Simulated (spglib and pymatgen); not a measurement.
The cell below is in an arbitrary setting: basis, origin, orientation and order of atoms are not standard.

```yaml
crystal:
  lattice:
    - [-5.44225, 0.00000, 0.00000]
    - [-8.16338, 4.71313, -6.75690]
    - [0.00000, 0.00000, -6.75690]
  atoms:
    - { symbol: Gd, position: [0.71199, 0.75360, 0.52631] }
    - { symbol: Gd, position: [0.71199, 0.08694, 0.94298] }
    - { symbol: Gd, position: [0.71199, 0.42027, 0.35964] }
    - { symbol: Gd, position: [0.71199, 0.08694, 0.44298] }
    - { symbol: In, position: [0.71199, 0.75360, 0.02631] }
    - { symbol: In, position: [0.71199, 0.42027, 0.85964] }
```

**Question.** Find the space group, the conventional cell and the occupied Wyckoff positions.

**Answer.** Hexagonal, point group 6/mmm, Pearson symbol hP6; the primitive cell holds 6 atoms. Sites, in one of the equivalent choices of origin:

Space group P6₃/mmc (No. 194); a = b = 5.442 Å, c = 6.757 Å, α = β = 90.00°, γ = 120.00°

```tsv
atom	site	symmetry	x	y	z
Gd	2d	-6m2	0.6667	0.3333	0.2500
Gd	2a	-3m.	0.0000	0.0000	0.0000
In	2c	-6m2	0.3333	0.6667	0.2500
```

The structure is the DFT-relaxed one (GGA, GGA+U or r2SCAN) of Materials Project entry mp-638079. Worked out with spglib and pymatgen to 0.01 Å.
